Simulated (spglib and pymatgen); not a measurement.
## KNiPS4 in P4₂/mnm

```cif
data_K4Ni4P4S16
_chemical_formula_sum 'K4 Ni4 P4 S16'
_space_group_name_H-M_alt 'P42/mnm'
_space_group_IT_number 136
_space_group_name_Hall '-P 4n 2n'
_cell_length_a 8.41161
_cell_length_b 8.41161
_cell_length_c 10.95812
_cell_angle_alpha 90.000
_cell_angle_beta 90.000
_cell_angle_gamma 90.000
loop_
_atom_site_label
_atom_site_type_symbol
_atom_site_symmetry_multiplicity
_atom_site_Wyckoff_symbol
_atom_site_fract_x
_atom_site_fract_y
_atom_site_fract_z
_atom_site_occupancy
K1 K 4 d 0.00000 0.50000 0.25000 1
Ni1 Ni 2 a 0.00000 0.00000 0.00000 1
Ni2 Ni 2 b 0.00000 0.00000 0.50000 1
P1 P 4 f 0.25061 0.25061 0.00000 1
S1 S 8 i 0.00619 0.26226 0.00000 1
S2 S 8 j 0.36540 0.36540 0.14001 1
```

Question: How many optical modes are there at Γ, of which symmetry, and which show in IR and Raman spectra?

Answer: Point group 4/mmm, 28 atoms in the primitive cell, 84 modes. Γ = 5A1g + 4A2g + 5B1g + 6B2g + 8Eg + 3A1u + 7A2u + 6B1u + 2B2u + 15Eu. Acoustic: A2u + Eu. IR active: 6A2u + 14Eu. Raman active: 5A1g + 5B1g + 6B2g + 8Eg. Silent: 4A2g + 3A1u + 6B1u + 2B2u. (Labels as in phonopy's character tables, standard setting.)

Coordinates from mp-662530 of the Materials Project (computed, not measured). Analysis: spglib and pymatgen, 0.01 Å.
